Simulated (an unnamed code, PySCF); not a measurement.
ClGeH3Zn, SMILES [Cl][Zn][GeH3]. Atoms are numbered in the order given.

```xyz
6

Zn    -0.1416     1.1718    -0.9666
Cl    -0.3408     2.8030    -2.3260
Ge     0.0826    -0.6546     0.5545
H      0.9761    -1.7680    -0.0354
H      0.7202    -0.2002     1.8860
H     -1.2898    -1.2824     0.8840
```

The structure is a stationary point at B3LYP-D3(BJ)/def2-SVP. The structure was generated by enumeration; whether it is a known compound was not checked.

Two levels are set side by side: PBE-D3(BJ)/def2-SVP (unnamed code) and B3LYP-D3(BJ)/def2-SVP (unnamed code). Each level has its own optimised geometry; the coordinates shown are those of the second. Frequencies come from the Hessian of PySCF at each geometry. Differences are taken from unrounded values.

```csv
quantity,B3LYP-D3(BJ),PBE-D3(BJ),PBE-D3(BJ) minus B3LYP-D3(BJ)
mean bond length (Å),1.831,1.832,0.001
bond Zn1–Cl2 (Å),2.133,2.129,-0.004
bond Zn1–Ge3 (Å),2.387,2.372,-0.015
bond Ge3–H4 (Å),1.545,1.553,0.008
bond Ge3–H5 (Å),1.545,1.553,0.008
bond Ge3–H6 (Å),1.545,1.553,0.008
highest harmonic wavenumber (cm⁻¹),2117,2079,-39
mean harmonic wavenumber (cm⁻¹),880,858,-22
zero-point energy (kcal/mol),15.09,14.72,-0.37
```
